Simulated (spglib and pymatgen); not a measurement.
Given:

```xyz
24
Lattice="0.0000 6.8718 6.8718 6.8718 0.0000 6.8718 6.8718 6.8718 0.0000" Properties=species:S:1:pos:R:3 pbc="T T T"
Tb     6.8718     4.2914     6.8718
Tb     6.8718     9.4522     6.8718
Tb     9.4522     6.8718     6.8718
Tb     4.2914     6.8718     6.8718
Tb     6.8718     6.8718     9.4522
Tb     6.8718     6.8718     4.2914
Tb    10.3077    10.3077     7.7302
Tb     7.7302    10.3077    10.3077
Tb    10.3077    10.3077    12.8852
Tb    12.8852    10.3077    10.3077
Tb    10.3077    12.8852    10.3077
Tb    10.3077     7.7302    10.3077
Tb     4.7558     2.1160     4.7558
Tb     4.7558     4.7558     2.1160
Tb     2.1160     2.1160     2.1160
Tb     2.1160     4.7558     4.7558
Mg    12.6594     7.9560     7.9560
Mg     7.9560    12.6594     7.9560
Mg     7.9560     7.9560    12.6594
Mg    12.6594    12.6594    12.6594
Ir     4.9313     8.8123     8.8123
Ir     8.8123     4.9313     8.8123
Ir     8.8123     8.8123     4.9313
Ir     4.9313     4.9313     4.9313
```

Q: Reduce this cell to its standard setting and name the space group.

A: Cubic, point group -43m, Pearson symbol cF96; the primitive cell holds 24 atoms. Sites, in one of the equivalent choices of origin:

Space group F-43m (No. 216); a = b = c = 13.744 Å, α = β = γ = 90.00°

| atom | site | symmetry | x | y | z |
|---|---|---|---|---|---|
| Tb | 24f | 2.mm | 0.0000 | 0.0000 | 0.3122 |
| Tb | 24g | 2.mm | 0.0625 | 0.2500 | 0.2500 |
| Tb | 16e | .3m | 0.8460 | 0.8460 | 0.8460 |
| Mg | 16e | .3m | 0.0789 | 0.0789 | 0.0789 |
| Ir | 16e | .3m | 0.6412 | 0.6412 | 0.6412 |

Coordinates from mp-567351 of the Materials Project (computed, not measured). Worked out with spglib and pymatgen to 0.01 Å.
